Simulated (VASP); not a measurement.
# CaCdSO: structure and properties in VASP

Aim: relax CaCdSO, then compute properties on the relaxed cell. The steps: first try, rough relaxation of the start cell, relaxing cell and atoms (PW91), single point with fields (PW91), band structure (PW91), density of states (PW91), elastic constants (PW91), band structure (HSE06), band structure (PW91 + SOC), volume scan with PW91, fit for PW91 and relaxing the atoms (PW91) with a changed input. The cell is invented: it takes the structure of a Materials Project entry for Cd2TeS (space group 156 there), with some of its atoms replaced by other elements, volume scaled by an estimate. It may not be a known or stable phase. The atoms of the start are displaced at random from the sites of a P3m1 cell.

Program: VASP 6.6.1. Level of theory: PW91; plane waves and PAW (Cd, Ca_sv, S, O), in the first sound run; inputs show where later runs differ. Results are calculated unless marked as measured.

The structure was built from a prototype and need not be the compound's stable phase.

## (1) Starting point

Before any relaxation, the start is as follows. The structure is triclinic, space group P1 (No. 1). Conventional cell: a = 4.008 Å, b = 4.008 Å, c = 6.559 Å, α = 90.00°, β = 90.00°, γ = 120.00°. Cd has 1 S at 2.31 Å and 3 O at 2.51 to 2.53 Å nearest. Nearest to Ca lie 3 S at 2.38 to 2.41 Å and 1 O at 2.62 Å. S has 1 Cd at 2.31 Å and 3 Ca at 2.38 to 2.41 Å nearest. Nearest to O lie 3 Cd at 2.51 to 2.53 Å and 1 Ca at 2.62 Å. It derives from Cd2TeS. It takes the structure of a Materials Project entry for Cd2TeS (space group 156 there), with some of its atoms replaced by other elements, volume scaled by an estimate. Farther neighbours and most contacts between anions are not listed.

As a file:

```xyz
4
Lattice="4.0078 0.0000 0.0000 -2.0039 3.4708 0.0000 0.0000 0.0000 6.5587" Properties=species:S:1:pos:R:3 pbc="T T T"
Cd    1.9963    1.1773    3.1145
Ca   -0.0174   -0.0108    0.1634
S     1.9885    1.1711    0.8038
O    -0.0215    0.0113    4.1059
```

## (2) First try

This run is made with a changed input; what comes of it follows.

Input file INCAR:

```
SYSTEM = CaCdSO
PREC = Accurate
ENCUT = 520
EDIFF = 1E-06
NELM = 84
ISMEAR = -1
SIGMA = 0.05
LREAL = .FALSE.
ALGO = Normal
GGA = 91
NBANDS = 23
LORBIT = 11
LWAVE = .FALSE.
LCHARG = .FALSE.
KPAR = 2
IBRION = 1
NSW = 30
ISIF = 3
EDIFFG = -0.01
POTIM = 2
```

Input file POSCAR:

```
CaCdSO
1.0
    4.0077790000      0.0000000000      0.0000000000
   -2.0038890000      3.4708380000      0.0000000000
    0.0000000000      0.0000000000      6.5586810000
Cd Ca S O
1 1 1 1
Direct
    0.6677150000      0.3392110000      0.4748690000
   -0.0058970000     -0.0031030000      0.0249160000
    0.6648680000      0.3374210000      0.1225590000
   -0.0037460000      0.0032580000      0.6260240000
```

Input file KPOINTS:

```
Automatic mesh
0
Gamma
8 8 4
0 0 0
```

PAW data sets: Cd, Ca_sv, S and O (PBE family, release 64).

Run with:

```
$ mpirun -np 2 vasp_std
```

Log:

```text
[banner, memory and clock lines left out]
running    2 mpi-ranks, on    1 nodes
[...]
|                                                                             |
|               ----> ADVICE to this user running VASP <----                  |
|                                                                             |
|     You enforced a specific xc type in the INCAR file but a different       |
|     [... a line on the potential file left out ...]
|     I HOPE YOU KNOW WHAT YOU ARE DOING!                                     |
|                                                                             |

 LDA part: xc-table for (Slater(with rela. corr.)+CA(PZ))
 , standard interpolation
 POSCAR, INCAR and KPOINTS ok, starting setup
[...]
entering main loop
       N       E                     dE             d eps       ncg     rms          rms(c)
DAV:   1     0.275693854637E+03    0.27569E+03   -0.16574E+04  6072   0.139E+03
DAV:   2    -0.704770594825E-01   -0.27576E+03   -0.26466E+03  6995   0.365E+02
DAV:   3    -0.185028966207E+02   -0.18432E+02   -0.18297E+02  7536   0.906E+01
DAV:   4    -0.195445192062E+02   -0.10416E+01   -0.10404E+01 10785   0.154E+01
[...]
DAV:  14    -0.158300177935E+02   -0.21759E-05   -0.88368E-06  7849   0.193E-02    0.425E-03
DAV:  15    -0.158300196131E+02   -0.18195E-05   -0.32202E-06  6213   0.971E-03    0.163E-03
DAV:  16    -0.158300195809E+02    0.32225E-07   -0.14982E-07  5591   0.310E-03
   1 F= -.15830020E+02 E0= -.15830019E+02  d E =-.158300E+02
[... from here on, the cycles between the ionic steps are left out ...]
   2 F= -.14369135E+02 E0= -.14361998E+02  d E =0.146088E+01
   3 F= -.16513536E+02 E0= -.16512029E+02  d E =-.214440E+01
   4 F= -.16899439E+02 E0= -.16898715E+02  d E =-.385904E+00
[...]
hard stop encountered!  aborting job ...
[...]
|     The electronic self-consistency was not achieved in the given           |
[...]
soft stop encountered!  aborting job ...
   5 F= -.16593791E+02 E0= -.16593783E+02  d E =-.160070E-04
 deleting file STOPCAR
```

Wall time 4.1 min (2 MPI ranks of Intel Xeon 6975P-C (Granite Rapids), shared host); peak memory 0.87 GiB.

The logs omit lines about the potential files and the build; timing stands in the text.

The run was stopped at its time limit, by a STOPCAR file.

By then 4 ionic steps had been finished.

The fault in the input: ionic step far too long (POTIM = 2.0 and IBRION = 1). Lower POTIM, or use IBRION = 2.

## (3) Rough relaxation of the start cell

The start is only an estimate, so a cheap relaxation brings it near a minimum before any careful run.

Input file INCAR:

```
SYSTEM = CaCdSO
PREC = Normal
ENCUT = 520
EDIFF = 1E-05
NELM = 60
ISMEAR = -1
SIGMA = 0.05
LREAL = .FALSE.
ALGO = Fast
GGA = 91
NBANDS = 23
LORBIT = 11
LWAVE = .FALSE.
LCHARG = .FALSE.
KPAR = 2
IBRION = 2
NSW = 40
ISIF = 3
EDIFFG = -0.04
```

POSCAR is that of step 2.

Input file KPOINTS:

```
Automatic mesh
0
Gamma
5 5 3
0 0 0
```

Run with:

```
$ mpirun -np 2 vasp_std
```

Log:

```text
[banner, memory and clock lines left out]
running    2 mpi-ranks, on    1 nodes
 distrk:  each k-point on    1 cores,    2 groups
 distr:  one band on    1 cores,    1 groups

 POSCAR found type information on POSCAR CdCaS O
 POSCAR found :  4 types and       4 ions
 [... a notice as in an earlier step ...]

 LDA part: xc-table for (Slater(with rela. corr.)+CA(PZ))
 , standard interpolation
 POSCAR, INCAR and KPOINTS ok, starting setup
 FFT: planning ... GRIDC
 FFT: planning ... GRID_SOFT
 FFT: planning ... GRID
 WAVECAR not read
 entering main loop
       N       E                     dE             d eps       ncg     rms          rms(c)
DAV:   1     0.278151786337E+03    0.27815E+03   -0.16637E+04  1748   0.139E+03
DAV:   2     0.490120799555E+00   -0.27766E+03   -0.26644E+03  2011   0.368E+02
DAV:   3    -0.185319641047E+02   -0.19022E+02   -0.18777E+02  2204   0.909E+01
DAV:   4    -0.195442620410E+02   -0.10123E+01   -0.10110E+01  3035   0.153E+01
DAV:   5    -0.195499588843E+02   -0.56968E-02   -0.56963E-02  2222   0.141E+00    0.117E+01
RMM:   6    -0.163490570619E+02    0.32009E+01   -0.16093E+01  1748   0.156E+01    0.106E+01
RMM:   7    -0.158512315145E+02    0.49783E+00   -0.21708E+00  1779   0.711E+00    0.537E+00
RMM:   8    -0.158055074690E+02    0.45724E-01   -0.77842E-01  1866   0.439E+00    0.211E+00
RMM:   9    -0.158265997622E+02   -0.21092E-01   -0.18644E-01  2107   0.227E+00    0.531E-01
RMM:  10    -0.158251534119E+02    0.14464E-02   -0.28023E-02  2284   0.781E-01    0.226E-01
RMM:  11    -0.158270253680E+02   -0.18720E-02   -0.11479E-02  2524   0.405E-01    0.134E-01
RMM:  12    -0.158275078179E+02   -0.48245E-03   -0.40903E-03  2581   0.230E-01    0.783E-02
RMM:  13    -0.158277710788E+02   -0.26326E-03   -0.16839E-03  2518   0.159E-01    0.176E-02
RMM:  14    -0.158278596164E+02   -0.88538E-04   -0.86212E-04  2302   0.918E-02    0.164E-02
RMM:  15    -0.158278939500E+02   -0.34334E-04   -0.30056E-04  2052   0.587E-02    0.125E-02
RMM:  16    -0.158279084096E+02   -0.14460E-04   -0.13177E-04  1825   0.418E-02    0.138E-02
RMM:  17    -0.158279127953E+02   -0.43857E-05   -0.63605E-05  1703   0.317E-02
   1 F= -.15827913E+02 E0= -.15827911E+02  d E =-.158279E+02
 curvature:   0.00 expect dE= 0.000E+00 dE for cont linesearch  0.000E+00
 trial: gam= 0.00000 g(F)=  0.114E+01 g(S)=  0.638E+00 ort = 0.000E+00 (trialstep = 0.100E+01)
 search vector abs. value=  0.178E+01
 bond charge predicted
       N       E                     dE             d eps       ncg     rms          rms(c)
DAV:   1    -0.207955543528E+02   -0.49676E+01   -0.55190E+02  1748   0.195E+02    0.260E+01
RMM:   2    -0.175337163514E+02    0.32618E+01   -0.24204E+01  1819   0.454E+01    0.978E+00
RMM:   3    -0.169956786745E+02    0.53804E+00   -0.22039E+00  1920   0.117E+01    0.784E+00
RMM:   4    -0.168834263716E+02    0.11225E+00   -0.65175E-01  2042   0.453E+00    0.516E+00
RMM:   5    -0.167749000500E+02    0.10853E+00   -0.25563E-01  1948   0.347E+00    0.149E+00
RMM:   6    -0.167790637212E+02   -0.41637E-02   -0.72098E-02  2343   0.159E+00    0.613E-01
RMM:   7    -0.167809937125E+02   -0.19300E-02   -0.20169E-02  2721   0.650E-01    0.506E-01
RMM:   8    -0.167821397369E+02   -0.11460E-02   -0.84726E-03  2492   0.518E-01    0.945E-02
RMM:   9    -0.167824925566E+02   -0.35282E-03   -0.45413E-03  2644   0.302E-01    0.463E-02
WARNING in EDDRMM: call to ZHEGV failed, returncode =   8  4      5
RMM:  10    -0.167827258251E+02   -0.23327E-03   -0.19801E-03  2740   0.174E-01    0.204E-02
RMM:  11    -0.167828373837E+02   -0.11156E-03   -0.87450E-04  2652   0.114E-01    0.147E-02
RMM:  12    -0.167828914360E+02   -0.54052E-04   -0.44473E-04  2290   0.793E-02    0.773E-03
RMM:  13    -0.167829183813E+02   -0.26945E-04   -0.22268E-04  2072   0.564E-02    0.463E-03
RMM:  14    -0.167829318239E+02   -0.13443E-04   -0.11428E-04  1826   0.431E-02    0.254E-03
RMM:  15    -0.167829388903E+02   -0.70663E-05   -0.64052E-05  1621   0.338E-02
   2 F= -.16782939E+02 E0= -.16782923E+02  d E =-.955026E+00
[... from here on, the cycles between the ionic steps are left out ...]
   3 F= -.16810321E+02 E0= -.16810293E+02  d E =-.982409E+00
   4 F= -.17198192E+02 E0= -.17198171E+02  d E =-.387870E+00
[...]
WARNING in EDDRMM: call to ZHEGV failed, returncode =   6  3      9
   5 F= -.17227567E+02 E0= -.17227535E+02  d E =-.417245E+00
   6 F= -.17228183E+02 E0= -.17228154E+02  d E =-.417862E+00
   7 F= -.17290619E+02 E0= -.17290574E+02  d E =-.624361E-01
   8 F= -.17294800E+02 E0= -.17294744E+02  d E =-.666161E-01
   9 F= -.17314767E+02 E0= -.17314653E+02  d E =-.199675E-01
  10 F= -.17326599E+02 E0= -.17326269E+02  d E =-.317996E-01
  11 F= -.17327109E+02 E0= -.17326669E+02  d E =-.323098E-01
  12 F= -.17336463E+02 E0= -.17335974E+02  d E =-.935346E-02
  13 F= -.17338601E+02 E0= -.17338064E+02  d E =-.114920E-01
  14 F= -.17345453E+02 E0= -.17344904E+02  d E =-.685141E-02
[...]
WARNING in EDDRMM: call to ZHEGV failed, returncode =   6  3     15
  15 F= -.17348762E+02 E0= -.17348194E+02  d E =-.101612E-01
  16 F= -.17348791E+02 E0= -.17348225E+02  d E =-.101901E-01
  17 F= -.17350304E+02 E0= -.17349846E+02  d E =-.151236E-02
  18 F= -.17350511E+02 E0= -.17350093E+02  d E =-.171932E-02
 curvature:  -0.80 expect dE=-0.360E-03 dE for cont linesearch -0.575E-06
 trial: gam= 0.16486 g(F)=  0.258E-03 g(S)=  0.194E-03 ort = 0.448E-04 (trialstep = 0.104E+01)
 search vector abs. value=  0.543E-03
 bond charge predicted
       N       E                     dE             d eps       ncg     rms          rms(c)
DAV:   1    -0.173523179333E+02   -0.18034E-02   -0.10448E-01  1804   0.274E+00    0.296E-01
RMM:   2    -0.173510147699E+02    0.13032E-02   -0.57593E-03  1842   0.650E-01    0.118E-01
RMM:   3    -0.173508791525E+02    0.13562E-03   -0.91054E-04  2015   0.217E-01    0.749E-02
RMM:   4    -0.173508417836E+02    0.37369E-04   -0.14980E-04  2031   0.881E-02    0.363E-02
RMM:   5    -0.173508389267E+02    0.28569E-05   -0.60781E-05  1627   0.439E-02
  19 F= -.17350839E+02 E0= -.17350457E+02  d E =-.328210E-03
 trial-energy change:   -0.000328  1 .order   -0.000317   -0.000479   -0.000156
 step:   1.5449(harm=  1.5449)  dis= 0.00326  next Energy=   -17.350866 (dE=-0.355E-03)
 reached required accuracy - stopping structural energy minimisation
```

Run time: 1.8 min. Hardware: 2 MPI ranks; peak memory 0.46 GiB.

From OUTCAR (step 3):

```text
ion  position               nearest neighbor table
   1  0.668  0.339  0.475-   3 2.31   4 2.51   4 2.51   4 2.53
   2  0.994  0.997  0.025-   3 2.38   3 2.41   3 2.41
   3  0.665  0.337  0.123-   1 2.31   2 2.38   2 2.41   2 2.41
   4  0.996  0.003  0.626-   1 2.51   1 2.51   1 2.53

  LATTYP: Found a hexagonal cell.
 ALAT       =     4.0077790000
 C/A-ratio  =     1.6364876906

 Subroutine GETGRP returns: Found  1 space group operations
 (whereof  1 operations were pure point group operations)

The static configuration has the point symmetry C_1 .

 Found     38 irreducible k-points:

   k-points           NKPTS =     38   k-points in BZ     NKDIM =     38   number of bands    NBANDS=     23

   dimension x,y,z NGX =    24 NGY =   24 NGZ =   40
   dimension x,y,z NGXF=    48 NGYF=   48 NGZF=   80

   ENCUT  =  520.0 eV  38.22 Ry    6.18 a.u.   7.45  7.45 12.19*2*pi/ulx,y,z

   NELECT =      34.0000    total number of electrons

 k-points in reciprocal lattice and weights: Automatic mesh
   0.00000000  0.00000000  0.00000000       0.013
   0.20000000  0.00000000  0.00000000       0.027
   0.00000000  0.20000000  0.00000000       0.027
  -0.20000000  0.20000000  0.00000000       0.027
   0.40000000 -0.00000000  0.00000000       0.027
   0.00000000  0.40000000  0.00000000       0.027
  -0.40000000  0.40000000  0.00000000       0.027
   0.20000000  0.20000000  0.00000000       0.027
  -0.20000000  0.40000000  0.00000000       0.027
[...]
0.20000000  0.40000000  0.33333333       0.027
  -0.40000000 -0.40000000  0.33333333       0.027

 average (electrostatic) potential at core
       1 -39.6809       2 -46.5662       3 -88.6039       4 -73.0416

 E-fermi :   0.7693

 k-point     1 :       0.0000    0.0000    0.0000
  band No.  band energies     occupation
    ...
     13      -0.2262      2.00000
     14      -0.2218      2.00000
     15      -0.1577      2.00000
     16       0.4006      1.99875
     17       0.4113      1.99844
     18       0.9170      0.09898
     19       6.3379      0.00000
     20       6.3656      0.00000
     21       6.7148      0.00000
     22       7.1204      0.00000
    ...

 k-point     2 :       0.2000    0.0000    0.0000
  band No.  band energies     occupation
    ...
     13      -1.1317      2.00000
     14      -0.4298      2.00000
     15      -0.2402      2.00000
     16      -0.1436      2.00000
     17       0.3941      1.99890
     18       2.2032      0.00000
     19       5.4469      0.00000
     20       6.4772      0.00000
     21       6.4915      0.00000
     22       7.8870      0.00000
    ...

 k-point     3 :       0.0000    0.2000    0.0000
  band No.  band energies     occupation
    ...
     13      -1.1406      2.00000
     14      -0.4295      2.00000
     15      -0.2371      2.00000
     16      -0.1411      2.00000
     17       0.3828      1.99912
     18       2.2067      0.00000
     19       5.4578      0.00000
     20       6.4635      0.00000
     21       6.4975      0.00000
     22       7.8855      0.00000
    ...

  Total        0.0283433     -0.0015472     -0.0452643      0.0037483      0.0159851     -0.0052439
  in kB        0.4978248     -0.0271760     -0.7950273      0.0658356      0.2807651     -0.0921045
  external PRESSURE =      -0.1081262 kB  Pullay stress =       0.0000000 kB

  energy-cutoff  :      520.00
  volume of cell :       91.22
      direct lattice vectors                 reciprocal lattice vectors
     3.989437794  0.003673823  0.007924173     0.250529756  0.144701623 -0.000565849
    -1.991438654  3.447887986  0.000612795    -0.000266500  0.289878738 -0.000224521
     0.011998808  0.005144741  6.628118378    -0.000299493 -0.000199797  0.150873078

 POSITION                                       TOTAL-FORCE (eV/Angst)
 -----------------------------------------------------------------------------------
      1.99251      1.17041      3.46796        -0.000102     -0.000594     -0.009258
      3.98686      0.01627      6.35169        -0.004775     -0.012137      0.017880
      1.97581      1.15309      0.96922         0.003384      0.013332     -0.019813
      3.98068      0.01749      4.14032         0.001494     -0.000602      0.011190
 -----------------------------------------------------------------------------------
    total drift:                                0.000181      0.003132     -0.006683

  FREE ENERGIE OF THE ION-ELECTRON SYSTEM (eV)
  ---------------------------------------------------
  free  energy   TOTEN  =       -17.3508389267 eV

  energy  without entropy=      -17.3500747850  energy(sigma->0) =      -17.35045686

 reached required accuracy - stopping structural energy minimisation

 total charge
# of ion       s       p       d       tot
------------------------------------------
    1        0.362   0.224   9.592  10.178
    2        2.052   5.868   0.330   8.250
    3        1.321   2.485   0.000   3.807
    4        1.560   3.325   0.000   4.885
--------------------------------------------------
tot          5.296  11.902   9.922  27.120

[... 3 further parts left out ...]
```

CONTCAR:

```
CaCdSO
   1.00000000000000
     3.9894377941536998    0.0036738225366720    0.0079241726779393
    -1.9914386538968463    3.4478879860177267    0.0006127951553476
     0.0119988083462694    0.0051447409745400    6.6281183778012167
  Cd              Ca              S               O
     1     1     1     1
Direct
     0.6665802320322246    0.3379679424703754    0.5223915034989898
     0.9975878360161875    0.0022273722510518    0.9571019965597379
     0.6613045121001058    0.3335113858783465    0.1454069962685214
     0.9974674198514847    0.0030802994002234    0.6234675036727497
```

The gap is read on the k-mesh alone, so it is an upper bound where the band edges lie off the mesh, and a coarse mesh can show a gap where there is none. This relaxation is a rough one on cheap settings, only to bring the start near its minimum. The PAW data sets were made with PBE, which is usual practice but a small mismatch for other functionals.

The steps of the relaxation:

```csv
step,energy less that of the first step (eV),largest force (eV/Å),pressure (GPa),volume (Å³)
1,0.0000,3.4489,6.41,91.23
2,-0.9550,1.8203,-3.37,103.73
3,-0.9824,1.5227,-4.65,106.44
4,-1.3703,0.5384,-2.19,98.57
5,-1.3997,0.5663,-0.74,95.91
6,-1.4003,0.4904,-0.93,96.24
7,-1.4627,0.3725,-0.12,93.27
8,-1.4669,0.5197,0.26,92.32
9,-1.4869,0.3439,0.06,92.14
10,-1.4987,0.2259,-0.16,91.92
11,-1.4992,0.2477,-0.23,91.86
12,-1.5085,0.1723,0.20,91.08
13,-1.5107,0.1784,0.52,90.51
14,-1.5175,0.1358,0.26,90.79
15,-1.5208,0.1201,-0.10,91.17
16,-1.5209,0.1257,-0.07,91.13
17,-1.5224,0.0563,0.05,91.04
18,-1.5226,0.0541,0.12,91.00
19,-1.5229,0.0241,-0.01,91.22
```

```csv
cell as run,before,after,change
a (Å),4.008,3.989,-0.5 %
b (Å),4.008,3.982,-0.7 %
c (Å),6.559,6.628,+1.1 %
β (°),90.00,89.78,-0.2 %
γ (°),120.00,119.96,-0.0 %
volume (Å³/atom),22.81,22.80,-0.0 %
```

The atoms that moved most (Å, as changes of fractional coordinates times the final cell):

```csv
atom,dx,dy,dz,length
Ca2,0.002,0.018,-0.449,0.450
Cd1,-0.001,-0.004,0.315,0.315
S3,-0.006,-0.013,0.151,0.152
O4,0.005,-0.001,-0.017,0.018
```

Final coordinates:

```xyz
4
Lattice="3.9894 0.0037 0.0079 -1.9914 3.4479 0.0006 0.0120 0.0051 6.6281" Properties=species:S:1:pos:R:3 pbc="T T T"
Cd    1.9925    1.1704    3.4680
Ca   -0.0146    0.0075   -0.2844
S     1.9758    1.1531    0.9692
O    -0.0088    0.0138    4.1324
```

A gap read on the k-mesh alone can miss the band edges.

Numbers from this step:

| Quantity | Value |
| --- | --- |
| electrons | 34 |
| bands | 23 |
| irreducible k-points | 38 |
| symmetry operations | 1 |
| free energy (TOTEN) | -17.35 eV |
| energy at zero smearing | -17.35 eV |
| Fermi energy | 0.7693 eV |
| pressure | -0.01081 GPa |
| metallic, judged on the points sampled | no |
| valence top at k | 0, 0, 0.3333 |
| conduction bottom at k | 0, 0, 0 |
| least direct gap at k | 0, 0, 0 |
| SCF cycles over all ionic steps | 160 |
| gap on the k-mesh | 0.4401 eV |
| least direct gap on the k-mesh | 0.5057 eV |

It ends with a largest force of 0.024 eV/Å and a pressure of -0.01 GPa.

[end of part 1 of 9]

[Lines on the potential files, build, host, timing and source positions are cut from VASP's logs without a mark.]

[Logs are printed without paths, hosts, clocks, repeated set-up lines and the standing remarks that a program may print on its own settings, such as how far it seeks lower states.]

[Hosts, paths, dates, database ids (printed as entryN), source tags and the programs' standing remarks are cut or masked in the printed files.]

[A measured line is paired with the nearest computed mode of its activity, which favours agreement.]

[In band tables of VASP the shares of atoms and orbitals are scaled to a sum of 1 inside the atoms' spheres.]
